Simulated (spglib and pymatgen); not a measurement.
```yaml
crystal:
  lattice:
    - [10.43975, -2.84571, 0.00000]
    - [10.43975, 2.84571, 0.00000]
    - [-2.57727, 0.00000, 7.37988]
  atoms:
    - { symbol: Ca, position: [0.06545, 0.79905, 0.82671] }
    - { symbol: Ca, position: [0.93455, 0.20095, 0.17329] }
    - { symbol: Ca, position: [0.20095, 0.93455, 0.67329] }
    - { symbol: Ca, position: [0.79905, 0.06545, 0.32671] }
    - { symbol: Ca, position: [0.54474, 0.79448, 0.40669] }
    - { symbol: Ca, position: [0.45526, 0.20552, 0.59331] }
    - { symbol: Ca, position: [0.20552, 0.45526, 0.09331] }
    - { symbol: Ca, position: [0.79448, 0.54474, 0.90669] }
    - { symbol: Si, position: [0.69484, 0.96098, 0.93345] }
    - { symbol: Si, position: [0.30516, 0.03902, 0.06655] }
    - { symbol: Si, position: [0.03902, 0.30516, 0.56655] }
    - { symbol: Si, position: [0.96098, 0.69484, 0.43345] }
    - { symbol: Si, position: [0.61606, 0.38394, 0.75000] }
    - { symbol: Si, position: [0.38394, 0.61606, 0.25000] }
    - { symbol: Pd, position: [0.42569, 0.69747, 0.02418] }
    - { symbol: Pd, position: [0.57431, 0.30253, 0.97582] }
    - { symbol: Pd, position: [0.30253, 0.57431, 0.47582] }
    - { symbol: Pd, position: [0.69747, 0.42569, 0.52418] }
    - { symbol: Pd, position: [0.35833, 0.08541, 0.82004] }
    - { symbol: Pd, position: [0.64167, 0.91459, 0.17996] }
    - { symbol: Pd, position: [0.91459, 0.64167, 0.67996] }
    - { symbol: Pd, position: [0.08541, 0.35833, 0.32004] }
```

**Question.** Compute the reciprocal basis b1, b2, b3 (a_i·b_j = 2π δ_ij).

**Answer.** rows in 1/Å:
```
 0.3009  -1.1040   0.1051
 0.3009   1.1040   0.1051
 0.0000   0.0000   0.8514
```

Zone volume 0.5657 Å⁻³.

**Question.** How many irreducible k-points remain of a Γ-centred 8×8×6 mesh, with time reversal?

**Answer.** 114 of 384.

Coordinates from mp-17185 of the Materials Project (computed, not measured). Worked out with spglib and pymatgen to 0.01 Å.
